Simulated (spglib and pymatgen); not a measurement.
**Cs₂LiPrF₆: one structure**

```
CELL_PARAMETERS angstrom
      0.00000     4.55590     4.55590
      4.55590     0.00000     4.55590
      4.55590     4.55590     0.00000
ATOMIC_POSITIONS crystal
  Cs 0.75000 0.75000 0.75000
  Cs 0.25000 0.25000 0.25000
  Li 0.50000 0.50000 0.50000
  Pr 0.00000 0.00000 0.00000
  F  0.74530 0.25470 0.25470
  F  0.25470 0.74530 0.74530
  F  0.25470 0.74530 0.25470
  F  0.74530 0.25470 0.74530
  F  0.25470 0.25470 0.74530
  F  0.74530 0.74530 0.25470
```

Task: Compute the reciprocal basis b1, b2, b3 (a_i·b_j = 2π δ_ij).

Result: rows in 1/Å:
```
-0.6896   0.6896   0.6896
 0.6896  -0.6896   0.6896
 0.6896   0.6896  -0.6896
```

Zone volume 1.312 Å⁻³.

Task: Reduce the Γ-centred 6×6×6 Monkhorst–Pack mesh by symmetry and time reversal: how many points are left?

Result: 16 of 216.

The structure is the DFT-relaxed one (GGA, GGA+U or r2SCAN) of Materials Project entry mp-1110972. Analysis: spglib and pymatgen, 0.01 Å.
